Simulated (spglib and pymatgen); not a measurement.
Rb$_{2}$LiVS$_{4}$ structure problem

The cell below is in an arbitrary setting: basis, origin, orientation and order of atoms are not standard.

```
CELL_PARAMETERS angstrom
     -9.61848     3.54538     6.61722
     -1.71394    10.27247    10.56611
     -6.21522    10.04618     6.76886
ATOMIC_POSITIONS crystal
  Li 0.69814 0.81780 0.16723
  Li 0.69814 0.56780 0.91723
  Rb 0.05478 0.24612 0.23891
  Rb 0.34150 0.88948 0.59555
  Rb 0.05478 0.49612 0.48891
  Rb 0.34150 0.13948 0.84555
  S  0.61620 0.49100 0.68019
  S  0.40776 0.13678 0.53441
  S  0.98852 0.24882 0.55005
  S  0.78008 0.57294 0.22593
  S  0.61620 0.81266 0.85853
  S  0.40776 0.95844 0.21275
  S  0.98852 0.42716 0.87171
  S  0.78008 0.89460 0.40427
  V  0.69814 0.31780 0.66723
  V  0.69814 0.06780 0.41723
```

Problem. Reduce this cell to its standard setting and name the space group.

Solution. Orthorhombic, point group mmm, Pearson symbol oF64; the primitive cell holds 16 atoms. Sites, in one of the equivalent choices of origin:

Space group Fddd, origin choice 1 (No. 70); a = 5.8934 Å, b = 13.4436 Å, c = 23.6803 Å, α = β = γ = 90.00°

```tsv
atom	site	symmetry	x	y	z
Rb	16g	..2	0.0000	0.0000	0.3217
Li	8a	222	0.0000	0.0000	0.0000
V	8b	222	0.5000	0.5000	0.5000
S	32h	1	0.2858	0.0931	0.0521
```

Structure: Materials Project mp-558815, relaxed with DFT. Worked out with spglib and pymatgen to 0.01 Å.
